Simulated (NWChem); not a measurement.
Isomers of C₂H₅ClF₂Si, each optimised at PBE0/def2-SVP with NWChem, gas phase unless a solvent is named. Flexible species stand in one conformer each, which need not be the lowest.  Relative energies count from the lowest isomer at each level and are electronic, without zero-point energy, on those geometries.

A: CC(F)(F)[SiH2]Cl
B: FC(F)C[SiH2]Cl
C: [SiH2]([C@@H](F)CCl)F
D: C[Si@@H](Cl)C(F)F

**Question.** Which isomer is lowest, and do the levels agree? Levels: PBE0/def2-SVP; PBE/def2-SVP; B3LYP/def2-SVP; TPSSh/def2-SVP; M06-2X/def2-SVP; BLYP/def2-SVP; LDA (Slater exchange, VWN5)/def2-SVP.

**Answer.** All put B lowest.
```tsv
quantity	A	B	C	D
relative energy, PBE0/def2-SVP (kcal/mol)	6.6	0.0	12.1	3.8
relative energy, PBE/def2-SVP (kcal/mol)	5.0	0.0	10.8	2.7
relative energy, B3LYP/def2-SVP (kcal/mol)	5.5	0.0	9.4	3.3
relative energy, TPSSh/def2-SVP (kcal/mol)	5.7	0.0	10.3	3.9
relative energy, M06-2X/def2-SVP (kcal/mol)	6.7	0.0	10.8	4.2
relative energy, BLYP/def2-SVP (kcal/mol)	4.3	0.0	8.1	2.3
relative energy, LDA (Slater exchange, VWN5)/def2-SVP (kcal/mol)	5.1	0.0	12.8	4.4
```
